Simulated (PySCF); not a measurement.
Gas-phase reaction: 2 SiCl2 + N = Si2N + 4 Cl

Method: PySCF energies plus ideal-gas RRHO corrections (1 bar). Table values come from the NASA 1993 polynomials. After a fit of one offset per element over all species, the range-separated, M06-2X, PBE0/def2-QZVP and CCSD(T)/def2-TZVPP enthalpies, where run, lie to one side of the table for Si2N (-17 kJ/mol): a fault of the table's entry, another state or a shared error of the levels is possible; this was not checked at source. † marks an energy on the PBE0/def2-TZVP geometry and frequencies; other levels use their own. 6-31G* has spherical d functions here. Open shells (unrestricted): N (multiplicity 4), Si2N (multiplicity 2, electronic degeneracy 4), Cl (multiplicity 2, electronic degeneracy 6); the rest are closed-shell singlets. Spin-orbit splitting is ignored; it lowers the true energy and changes the entropy of Si2N, Cl. B3LYP is the form with VWN-RPA correlation. The harmonic model lacks anharmonicity and excited electronic states, which grow with temperature; levels with a mode under 35 cm⁻¹ are left out. The table's entry may be an old estimate for SiCl2, Si2N (not checked at source).

ΔH° and ΔS° at 298 K: table 747 kJ, 201 J/K; B3LYP/6-31G* 649 kJ, 210 J/K; B3LYP/def2-TZVP† 680 kJ, 215 J/K; PBE/def2-SVP 718 kJ, 213 J/K; PBE0/def2-SVP† 723 kJ, 215 J/K.

Task: With the heat capacities included, give log10 K at 500, 600, 1400, 2000, 2500 K for each.

Result: 
```json
[
 {"T (K)": "500", "table": "-67.5", "B3LYP/6-31G*": "-56.7", "B3LYP/def2-TZVP†": "-59.7", "PBE/def2-SVP": "-63.9", "PBE0/def2-SVP†": "-64.3"},
 {"T (K)": "600", "table": "-54.4", "B3LYP/6-31G*": "-45.4", "B3LYP/def2-TZVP†": "-47.8", "PBE/def2-SVP": "-51.3", "PBE0/def2-SVP†": "-51.6"},
 {"T (K)": "1400", "table": "-16.8", "B3LYP/6-31G*": "-12.9", "B3LYP/def2-TZVP†": "-13.8", "PBE/def2-SVP": "-15.4", "PBE0/def2-SVP†": "-15.4"},
 {"T (K)": "2000", "table": "-8.2", "B3LYP/6-31G*": "-5.5", "B3LYP/def2-TZVP†": "-6.1", "PBE/def2-SVP": "-7.2", "PBE0/def2-SVP†": "-7.2"},
 {"T (K)": "2500", "table": "-4.2", "B3LYP/6-31G*": "-2.1", "B3LYP/def2-TZVP†": "-2.4", "PBE/def2-SVP": "-3.4", "PBE0/def2-SVP†": "-3.3"}
]
```
Ten kJ in ΔG° is worth 1.04 decades in K at 500 K and 0.21 at 2500 K. Holding ΔH° and ΔS° at their 298 K values would give -5.1 (table), -2.6 (B3LYP/6-31G*), -2.9 (B3LYP/def2-TZVP†) at 2500 K.
